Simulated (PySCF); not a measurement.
Gas-phase reaction: SiH + SiH2F2 → 2 SiHF + H

Computed with PySCF and rigid-rotor harmonic-oscillator thermochemistry at 1 bar. † marks an energy on the PBE0/def2-TZVP geometry and frequencies; other levels use their own. 6-31G* has spherical d functions here. Open shells (unrestricted): SiH (multiplicity 2), H (multiplicity 2); the rest are closed-shell singlets. Spin-orbit splitting is ignored; it lowers the true energy and changes the entropy of SiH. B3LYP is the form with VWN-RPA correlation. SiHF: computed as isolated molecules; such fragments, hydroxides, amides, oligomers or adducts are transient or little studied in the gas.

LDA/def2-TZVP† gives ΔH°(298 K) = 313 kJ.

**Question.** What do M06-2X/def2-TZVP†, B3LYP/def2-TZVP†, HF/6-31G* give?

**Answer.** M06-2X/def2-TZVP†: 309 kJ; B3LYP/def2-TZVP†: 305 kJ; HF/6-31G*: 316 kJ. For scale, ΔH°(298 K) is 313 kJ at this level, 292 kJ at ωB97M-V/def2-TZVP†, and runs from 284 to 331 kJ over the 20 levels computed.
